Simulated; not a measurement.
# 1T-TiSeTe monolayer in a perpendicular field, part 2 of 2

Wanted: the out-of-plane response of the 1T-TiSeTe monolayer. A positive field points along +c.

Plane-wave DFT, PBE-D3(BJ), built-in PAW.

So far. Step 2 (Relaxing the slab): The lattice constant a goes from 3.645 to 3.587 Å.

## 3. Single point, field 0

A sawtooth potential applies the field, turning back in the middle of the vacuum. With the dipole correction the typed value is the field outside the slab. The induced dipole is small, so the SCF threshold is tight.

The cell differs from the one that the last finished run ended in (c 38.034 → 21.309 Å).

Contents of input.yaml:

```yaml
crystal:
  lattice:
    - [3.5866050462, 0.0, 0.0]
    - [-1.7933025231, 3.1060910834, 0.0]
    - [0.0, 0.0, 21.3085570856]
  atoms:
    - { symbol: Te, position: [0.6666666667, 0.3333333333, 0.4223655297] }
    - { symbol: Ti, position: [0.0, 0.0, 0.5099416645] }
    - { symbol: Se, position: [0.3333333333, 0.6666666667, 0.5776344703] }
kpoints:
  mp_grid: { grid: [18, 18, 1] }
  band_path:
    path: [[0, 0, 0], [0.5, 0, 0], [0.33333333, 0.33333333, 0], [0, 0, 0]]
    npoints: 16
hamiltonian:
  xc: pbe
  dispersion: d3bj
scf:
  occupations: { method: fermi_dirac, width: 0.02585 }
  convergence: { dr2_threshold: 1.0e-10 }
efield:
  axis: 3
  dipole_correction: true
  ramp_position: 0.97
  ramp_width: 0.06
  amplitude: 0
output:
  dos: { projected: true, e_range: [-6, 5] }
  write_potential: true
  write_density: true
  volumetric_format: npy
  elf: true
```

On the command line:

```
$ dft run input.yaml --threads 2 --pin off --max-ram 3072MiB --backend cpu --events-out ev --progress --plain --runs-dir out
```

Numbers of over 12 decimals in the logs are rounded to 6 here.

The program printed:

```text
[...]
Crystal: 3 atoms, lattice volume = 237.384 Å³
Basis set: ecut = 420 eV, 4541 PW (Γ)
Bands: 27, of which v1, the nominal top of the filled ones, is band 22 counted from 1 (21 counted from 0)
Symmetry: 6 space group operations
[...]
k-points: 37 of 324 (time reversal used)
[...]
SCF iter   1: F=—  HF=-14952.462660 eV  |F-HF|=—  |Δ(HF+E_count)|=         —  Δρ=2.26e-3  dr2=1.39e-1  ethr=1.77e-3  p=-0.047 e·Å  D=-3.59e-2 V/Å  ΔV_dip=0.77 eV  dr2_dipole=3.95e-2  V_vac-E_F(+/−)=5.23/4.46 eV  ⟨swp⟩=9.5  Hψ=5102  notcnv=0
efield: sawtooth ramp at fractional position 0.9700 (set: `efield.ramp_position`, or a place that a band, a saddle search or an elastic batch's reference lends), width 0.0600; the density the first Hamiltonian is built on has a dipole p = -0.047 e·Å; the dipole correction subtracts the counter field D = -3.59e-2 V/Å, which shifts the + side's vacuum level by +0.77 eV against the − side's; the planar-averaged density in the ramp window peaks in size at 1.5e-5 e/Å³
[...]
SCF iter   2: F=—  HF=-14952.476453 eV  |F-HF|=—  |Δ(HF+E_count)|=   1.38e-2  Δρ=3.26e-3  dr2=2.57e-1  ethr=3.17e-4  p=0.021 e·Å  D=1.62e-2 V/Å  ΔV_dip=-0.35 eV  dr2_dipole=6.55e-2  V_vac-E_F(+/−)=4.81/5.15 eV  ⟨swp⟩=3.0  Hψ=1665  notcnv=0  defer=5
[...]
SCF iter  10: F=-14952.451313 eV  HF=-14952.451313 eV  |F-HF|=1.31e-10  |Δ(HF+E_count)|=  8.09e-10  Δρ=1.33e-7  dr2=3.88e-11  ethr=1.00e-12  p=-0.015 e·Å  D=-1.13e-2 V/Å  ΔV_dip=0.24 eV  dr2_dipole=6.94e-12  V_vac-E_F(+/−)=4.94/4.70 eV  ⟨swp⟩=4.9  Hψ=2919  notcnv=0
SCF 1 converged in 10 iterations: F = -14952.451313 eV  dr2 = 3.88e-11
[...]
NSCF: frozen V_eff on 49 k-points
efield: sawtooth ramp at fractional position 0.9700 (kept from the solve that this one continues, or follows in the run), width 0.0600; the density the first Hamiltonian is built on has a dipole p = -0.015 e·Å; the dipole correction subtracts the counter field D = -1.13e-2 V/Å, which shifts the + side's vacuum level by +0.24 eV against the − side's; the planar-averaged density in the ramp window peaks in size at 1.1e-5 e/Å³
WARN: The output density's exchange-correlation potential varies sharply where the density is thin. Do not read a vacuum level from v_tot or v_xc, or from such a field of the output density. On a cell that repeats whose density bears no net charge and no dipole along the vacuum's axis use v_es (v_loc + v_h of the components); under efield.dipole_correction with no amplitude use v_es + v_field, which holds any externa [...]
SCF converged after 10 iterations
Free energy (F): -14952.451313 eV
[...]
Internal energy: -14952.448124 eV  (E = F + TS)
E sigma→0 (E₀):  -14952.449719 eV
Entropy (-TS):   -0.003189 eV (-1.063 meV/atom)
Fermi energy:    -0.243819 eV
Dipole field:    D = -0.011343 V/Å  (p = -0.014881 e·Å, saw-weighted, corrected)
Work function:   Φ+ = 4.9422 eV   Φ− = 4.7005 eV
Levels:          The Fermi level and band energies are counted from a zero that moves with the ramp; work functions are not
[...]
--- Band table (eV; the first three rows and the last of 37) ---
  k-point 0: bands = [... 18 lower, -2.4223, -2.1627, 0.1278, 0.1278, 0.4614, 0.8184, 0.8184, 3.2385, ... 1 higher]
  k-point 1: bands = [... 18 lower, -2.4185, -1.9808, -0.0806, 0.0053, 0.3478, 0.9072, 0.9165, 2.9973, ... 1 higher]
  k-point 2: bands = [... 18 lower, -2.4104, -1.7810, -0.6951, -0.2356, 0.2606, 1.0006, 1.0810, 2.5349, ... 1 higher]
  k-point 36: bands = [... 18 lower, -4.2653, -3.2660, -2.6627, -2.4443, 0.8302, 0.8946, 0.9365, 2.1418, ... 1 higher]
```

The job ended after 20 s (2 threads of Arm Neoverse V1, shared host; peak memory 0.61 GiB).

Numbers from this step:

```yaml
energy_at_zero_smearing: -14952.4497 eV
work_function_upper_face: 4.942 eV
work_function_lower_face: 4.700 eV
dipole_along_the_normal: -0.01488 e·Å
step_between_the_vacuum_levels: 0.2417 eV
```

Running mean over a fixed 2.5 Å (it still follows the layers) of the planar mean; the ramp of the sawtooth is left out. The electron's electrostatic potential energy less the Fermi level by z:

| z (Å) | electron's electrostatic potential energy less the Fermi level (eV) |
| --- | --- |
| 3.0 | 4.70 |
| 3.5 | 4.70 |
| 4.0 | 4.70 |
| 4.5 | 4.70 |
| 5.0 | 4.70 |
| 5.5 | 4.68 |
| 6.0 | 4.63 |
| 6.5 | 4.42 |
| 7.0 | 3.57 |
| 7.5 | 2.17 |
| 8.0 | 1.22 |
| 8.5 | -0.342 |
| 9.0 | -1.83 |
| 9.5 | -3.30 |
| 10.0 | -4.43 |
| 10.5 | -5.70 |
| 11.0 | -5.97 |
| 11.5 | -5.86 |
| 12.0 | -4.62 |
| 12.5 | -2.28 |
| 13.0 | -0.0551 |
| 13.5 | 1.85 |
| 14.0 | 3.49 |
| 14.5 | 4.58 |
| 15.0 | 4.86 |
| 15.5 | 4.92 |
| 16.0 | 4.94 |
| 16.5 | 4.94 |
| 17.0 | 4.94 |
| 17.5 | 4.94 |
| 18.0 | 4.94 |

The density of states has structure finer than the step of the table below, so its rows give means over 0.25 eV, whole bins alone (the curve runs from -6 to 1.99 eV). Peaks (eV: height): -4.150: 9.55, -2.830: 6.27, -2.420: 10.5, -2.170: 14.9, 1.110: 9.33, 1.280: 12.8, 1.500: 15.8.

Density of states against energy, zero at the Fermi level; means over each step:

energy (eV), density of states (states/eV a cell) and a bar:
```
    -5.50        0.0 
    -5.25        0.4 ##
    -5.00        0.9 ####
    -4.75        1.2 #####
    -4.50        2.2 #########
    -4.25        4.6 ###################
    -4.00        3.3 #############
    -3.75        1.8 #######
    -3.50        1.0 ####
    -3.25        1.9 ########
    -3.00        3.5 ##############
    -2.75        3.6 ##############
    -2.50        4.0 ################
    -2.25        5.0 ####################
    -2.00        3.5 ##############
    -1.75        2.6 ###########
    -1.50        3.0 ############
    -1.25        1.6 #######
    -1.00        1.3 #####
    -0.75        1.4 ######
    -0.50        0.8 ###
    -0.25        0.6 ##
     0.00        1.5 ######
     0.25        2.1 #########
     0.50        3.5 ##############
     0.75        1.0 ####
     1.00        1.7 #######
     1.25        7.4 ##############################
     1.50        6.9 ############################
     1.75        0.0
```

Projected DOS per atom over height of the atomic layer and energy from the Fermi level. Layers: Te Ti Se from below.

Ten even steps from '_' (0.00 states/eV) to '@' (4.86 states/eV), each cell a mean:
```
______
..@@__
..##__
__::__
__++__
__::__
______
..____
..____
::__..
--__..
::::--
..::--
::..--
..__..
..__..
::..::
::..::
____..
______
______
______
```
Columns: height of the atomic layer (Å) from 9 to 12.3 (not evenly spaced); rows upwards: energy from the Fermi level (eV) from -5.96 to 1.96.

The electronic bands at the labelled points (eV, zero at the Fermi level):

| point | band 19 | band 20 | band 21 | band 22 | band 23 | band 24 | band 25 | band 26 |
| --- | --- | --- | --- | --- | --- | --- | --- | --- |
| Γ | -2.18 | -1.92 | 0.37 | 0.37 | 0.71 | 1.06 | 1.06 | 3.48 |
| halfway | -2.58 | -2.19 | -1.41 | -0.51 | 0.18 | 1.27 | 1.44 | 2.41 |
| M | -2.78 | -2.39 | -2.07 | -0.74 | -0.15 | 1.26 | 1.58 | 3.06 |
| halfway | -2.94 | -2.67 | -2.16 | -2.06 | 0.54 | 1.32 | 1.42 | 2.40 |
| K | -4.02 | -3.02 | -2.42 | -2.20 | 1.07 | 1.14 | 1.18 | 2.39 |
| halfway | -2.91 | -2.36 | -1.55 | -1.21 | 0.49 | 1.06 | 1.57 | 2.32 |
| Γ | -2.18 | -1.92 | 0.37 | 0.37 | 0.71 | 1.06 | 1.06 | 3.48 |

ELF in the ca plane at fractional y = 0.000, with atoms of Ti within 0.2 Å of it. It is the smooth field of the valence electrons, not physical close to the nuclei.

Ten even steps from '0' (0.00) to '9' (0.74), each cell a mean:
```
00000000000000000012322755721110000000000000
00000000000000001345652466424532100000000000
00000000000000135777886211378886310000000000
00000000000001368987788523799998631000000000
00000000000001369987678534899999631000000000
00000000000000257887787312589997520000000000
00000000000000013567774233247764200000000000
00000000000000000123432688622321000000000000
00000000000000000012212722720100000000000000
```
Columns run along c (16.0 Å, from fractional 0.09 to 0.84 of the cell), rows up along a (3.6 Å). Atoms in or near the plane, at fractional coordinates: Ti at (0.51, 0.00).

Electrostatic potential energy in the ca plane at fractional y = 0.000, with atoms of Ti within 0.2 Å of it. With pseudopotentials it is smooth inside the atoms' cores, unlike the true potential.

Ten even steps from '0' (-28 eV) to '9' (5 eV), each cell a mean:
```
99999999999999998610002789999999999999999999
99999999999999888741015789999999999999999999
99999999999998777876677888999999999999999999
99999999999987556888888777899999999999999999
99999999999987546788888767899999999999999999
99999999999987667888788778999999999999999999
99999999999998888764347889999999999999999999
99999999999999998620003789999999999999999999
99999999999999998500001689999999999999999999
```
Columns run along c (16.0 Å, from fractional 0.17 to 0.92 of the cell; values clipped at the 3rd and 97th percentile), rows up along a (3.6 Å). Atoms in or near the plane, at fractional coordinates: Ti at (0.51, 0.00).

Valence density in the ca plane at fractional y = 0.000, with atoms of Ti within 0.2 Å of it. It is the smooth field of the valence electrons, not physical close to the nuclei.

Values in units of 1e0 e/Å³, 5 rows by 16 columns, each cell a mean:
```
0.0 0.0 0.0 0.0 0.0 0.1 0.8 4.6 0.4 0.1 0.0 0.0 0.0 0.0 0.0 0.0
0.0 0.0 0.0 0.0 0.1 0.3 0.2 0.3 0.3 0.2 0.0 0.0 0.0 0.0 0.0 0.0
0.0 0.0 0.0 0.0 0.2 0.4 0.3 0.2 0.4 0.2 0.0 0.0 0.0 0.0 0.0 0.0
0.0 0.0 0.0 0.0 0.1 0.3 0.3 0.7 0.3 0.1 0.0 0.0 0.0 0.0 0.0 0.0
0.0 0.0 0.0 0.0 0.0 0.1 1.1 6.6 0.5 0.1 0.0 0.0 0.0 0.0 0.0 0.0
```
Columns run along c (16.0 Å, from fractional 0.17 to 0.92 of the cell), rows up along a (3.6 Å). Atoms in or near the plane, at fractional coordinates: Ti at (0.51, 0.00).

The work function of the upper face is 4.94 eV.

## 4. Single point, field 0.1 V/Å

input.yaml, as its differences from that of step 3:

```diff
@@ -25,5 +25,4 @@
   ramp_width: 0.06
-  amplitude: 0
+  amplitude: 0.1
 output:
-  dos: { projected: true, e_range: [-6, 5] }
   write_potential: true
@@ -31,2 +30 @@
   volumetric_format: npy
-  elf: true
```

The program printed:

```text
[...]
Crystal: 3 atoms, lattice volume = 237.384 Å³
Basis set: ecut = 420 eV, 4541 PW (Γ)
Bands: 27, of which v1, the nominal top of the filled ones, is band 22 counted from 1 (21 counted from 0)
Symmetry: 6 space group operations
[...]
k-points: 37 of 324 (time reversal used)
[...]
k-point 0: bands = [... 18 lower, -2.4296, -2.1776, 0.1184, 0.1184, 0.4590, 0.8080, 0.8080, 3.2279, ... 1 higher]
  k-point 1: bands = [... 18 lower, -2.4257, -1.9946, -0.0903, -0.0044, 0.3425, 0.8998, 0.9062, 2.9873, ... 1 higher]
  k-point 2: bands = [... 18 lower, -2.4174, -1.7950, -0.7061, -0.2458, 0.2540, 0.9942, 1.0708, 2.5263, ... 1 higher]
  k-point 36: bands = [... 18 lower, -4.2790, -3.2744, -2.6629, -2.4641, 0.8207, 0.8829, 0.9258, 2.1320, ... 1 higher]
[key lines of the parts left out:]
SCF converged after 11 iterations
Free energy (F): -14952.451589 eV
Fermi energy:    -0.252562 eV
Dipole field:    D = 0.015545 V/Å  (p = 0.020393 e·Å, saw-weighted, corrected)
```

The job ended after 21 s (2 threads; peak memory 0.59 GiB).

The dipole is 0.0204 e·Å, 0.0353 e·Å from its value without field.

## 5. Single point, field -0.1 V/Å

input.yaml, as its differences from that of step 4:

```diff
@@ -25,3 +25,3 @@
   ramp_width: 0.06
-  amplitude: 0.1
+  amplitude: -0.1
 output:
```

The program printed:

```text
[...]
Crystal: 3 atoms, lattice volume = 237.384 Å³
Basis set: ecut = 420 eV, 4541 PW (Γ)
Bands: 27, of which v1, the nominal top of the filled ones, is band 22 counted from 1 (21 counted from 0)
Symmetry: 6 space group operations
[...]
k-points: 37 of 324 (time reversal used)
[...]
k-point 0: bands = [... 18 lower, -2.4160, -2.1489, 0.1363, 0.1363, 0.4627, 0.8279, 0.8279, 3.2481, ... 1 higher]
  k-point 1: bands = [... 18 lower, -2.4122, -1.9679, -0.0719, 0.0141, 0.3521, 0.9135, 0.9258, 3.0059, ... 1 higher]
  k-point 2: bands = [... 18 lower, -2.4043, -1.7680, -0.6851, -0.2264, 0.2661, 1.0058, 1.0902, 2.5420, ... 1 higher]
  k-point 36: bands = [... 18 lower, -4.2527, -3.2584, -2.6634, -2.4256, 0.8387, 0.9053, 0.9464, 2.1506, ... 1 higher]
[key lines of the parts left out:]
SCF converged after 11 iterations
Free energy (F): -14952.454563 eV
Fermi energy:    -0.236017 eV
Dipole field:    D = -0.038202 V/Å  (p = -0.050116 e·Å, saw-weighted, corrected)
```

Run time: 21 s. Hardware: 2 threads; peak memory 0.59 GiB.

The dipole is -0.0501 e·Å, -0.0352 e·Å from its value without field.

## 6. Response, atoms held

This step: plane-wave DFT, PBE-D3(BJ), built-in PAW; response to a field along the normal, atoms held.

The dipoles give the slope, and the difference of two potentials shows where the field is screened.

This step gave:

* equivalent conductor thickness p/(ε₀AE): 5.726 Å
* distance between the outer atoms: 3.309 Å

Dipole of the cell against applied field:

| applied field (V/Å) | dipole of the cell (e·Å) |
| --- | --- |
| -0.1000 | -0.0501 |
| 0.0000 | -0.0149 |
| 0.1000 | 0.0204 |

Local field over the applied field, running mean. From the potentials at -0.1 and 0.1 V/Å; running mean over 2.5 Å. The local field over applied field by z:

| z (Å) | local field over applied field |
| --- | --- |
| 4.5 | 0.997 |
| 5.0 | 0.991 |
| 5.5 | 0.976 |
| 6.0 | 0.939 |
| 6.5 | 0.859 |
| 7.0 | 0.722 |
| 7.5 | 0.553 |
| 8.0 | 0.378 |
| 8.5 | 0.216 |
| 9.0 | 0.0952 |
| 9.5 | 0.0449 |
| 10.0 | 0.0296 |
| 10.5 | 0.0217 |
| 11.0 | 0.0294 |
| 11.5 | 0.0499 |
| 12.0 | 0.0909 |
| 12.5 | 0.195 |
| 13.0 | 0.354 |
| 13.5 | 0.533 |
| 14.0 | 0.709 |
| 14.5 | 0.855 |
| 15.0 | 0.941 |
| 15.5 | 0.979 |
| 16.0 | 0.993 |
| 16.5 | 0.998 |
| 17.0 | 0.999 |

Electrons, planar mean, per unit field. The induced electron density by z:

z (Å), induced electron density (e/Å³ per V/Å) and a bar from the least value:
```
      4.5    0.00001 ################
      5.0    0.00004 ################
      5.5    0.00011 ################
      6.0    0.00030 #################
      6.5    0.00076 ###################
      7.0    0.00174 ########################
      7.5    0.00312 ##############################
      8.0    0.00307 ##############################
      8.5    0.00100 ####################
      9.0    0.00069 ###################
      9.5    0.00054 ##################
     10.0   -0.00054 #############
     10.5   -0.00065 #############
     11.0    0.00058 ##################
     11.5    0.00018 #################
     12.0   -0.00058 #############
     12.5   -0.00082 ############
     13.0   -0.00301 ##
     13.5   -0.00349 
     14.0   -0.00190 #######
     14.5   -0.00077 ############
     15.0   -0.00028 ###############
     15.5   -0.00009 ###############
     16.0   -0.00003 ################
     16.5   -0.00001 ################
     17.0    0.00000 ################
```

By hand: between -0.1 and 0.1 V/Å the dipole changes by 0.07051 e·Å, a slope of 0.3525 e·Å²/V. A perfect conductor of thickness t has p = ε₀AEt, so t = 180.95 × 0.3525 / 11.140 = 5.73 Å (e/ε₀ = 180.95 V·Å, A in Å²).

The induced dipole is that of a conductor 5.73 Å thick.

## 7. What came out

| Property | Result |
| --- | --- |
| gap without field | none |
| work function, upper face | 4.94 eV |
| step between the vacuum levels | 0.242 eV |
| equivalent conductor thickness, atoms held | 5.73 Å |

In words: The induced dipole equals that of a perfect conductor 5.73 Å thick, while the outer atoms lie 3.31 Å apart. The two faces differ: the vacuum level above lies 0.24 eV higher than the one below. There is no gap over 0.03 eV, with or without the field. The main runs have no spin polarisation; a magnetic state could lie lower and would change these results. Spin-orbit coupling is left out, which matters for the bands of elements this heavy.

[Logs are printed without paths, hosts, clocks, repeated set-up lines and the standing remarks that a program may print on its own settings, such as how far it seeks lower states.]

[Hosts, paths, dates, database ids (printed as entryN), source tags and the programs' standing remarks are cut or masked in the printed files.]

[Maps of the electrostatic potential energy from the program leave out the sawtooth potential of an applied field or a dipole correction, so their vacuum need not be flat; planar profiles and work functions include it.]

[The density of states shown here was stored with 400 of the rows of the run's finer table, so its peaks can read low, often by over a quarter, or be missed, and its means over a window can be off by a tenth or more.]
